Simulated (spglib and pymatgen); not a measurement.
This cell was written in a non-standard basis with a shifted origin.

```
Ag7NO11
1.0
    3.07375     2.58275     5.64401
   -5.21165    -4.53560     0.82210
    8.80454     0.16332    -4.86972
Ag N O
7 1 11
Direct
  0.08173   0.47427   0.23325
  0.58173   0.98107   0.73495
  0.58173   0.47427   0.23475
  0.07533   0.96787   0.73375
  0.58173   0.96747   0.22815
  0.08173   0.47427   0.73325
  0.08813   0.98067   0.24015
  0.58173   0.47427   0.71485
  0.30413   0.90707   0.08825
  0.36213   0.25467   0.66635
  0.85973   0.46707   0.09155
  0.30373   0.91107   0.81355
  0.30373   0.48147   0.09875
  0.85933   0.46227   0.36585
  0.85973   0.03747   0.37675
  0.80133   0.69387   0.88595
  0.30413   0.48627   0.37785
  0.85933   0.04147   0.65545
  0.58173   0.47427   0.58935
```

Q: What is the symmetry of this crystal? Give space group, standard cell and sites.

A: Orthorhombic, point group mm2, Pearson symbol oF76; the primitive cell holds 19 atoms. Sites, in one of the equivalent choices of origin:

Space group Fmm2 (No. 42); a = 9.611 Å, b = 9.976 Å, c = 10.063 Å, α = 90.00°, β = 90.00°, γ = 90.00°

```tsv
atom	site	symmetry	x	y	z
Ag	8d	.m.	0.2534	0.0000	0.2486
Ag	8c	m..	0.0000	0.2468	0.2432
Ag	8b	..2	0.2500	0.2500	0.4969
Ag	4a	mm2	0.0000	0.0000	0.4954
N	4a	mm2	0.0000	0.0000	0.0153
O	8c	m..	0.0000	0.3902	0.4540
O	16e	1	0.3574	0.1390	0.1350
O	16e	1	0.1448	0.1388	0.3583
O	4a	mm2	0.0000	0.0000	0.1408
```

Coordinates from mp-37695 of the Materials Project (computed, not measured). (spglib and pymatgen; tolerance 0.01 Å.)
